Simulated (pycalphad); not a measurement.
Effect of Zn content in Sn-Zn

Source of the numbers: pycalphad with the COST 507 light-alloy database (1999); pressure 1 atm. The database dates from 1999; later assessments differ in places, in temperatures and in the compounds included. Amounts are mole fractions of atoms.

Question: One of these alloys has its liquidus at 495 K, its solidus at 472 K, and holds BCT_A5 0.96, HCP_ZN 0.04 at 300 K. Which?
A. Sn-3.1Zn (wt.%)
B. Sn-2.049Zn (wt.%)
C. Sn-0.5088Zn (wt.%)
D. Sn-4.169Zn (wt.%)
E. Sn-1.016Zn (wt.%)

Answer: B, Sn-2.049Zn (wt.%). The others: Sn-0.5088Zn (wt.%), liquidus 502, solidus 472; Sn-1.016Zn (wt.%), liquidus 500, solidus 472; Sn-3.1Zn (wt.%), liquidus 490, solidus 472; Sn-4.169Zn (wt.%), liquidus 486, solidus 472

HCP_ZN is hcp (Zn); BCT_A5 is bct (Sn).
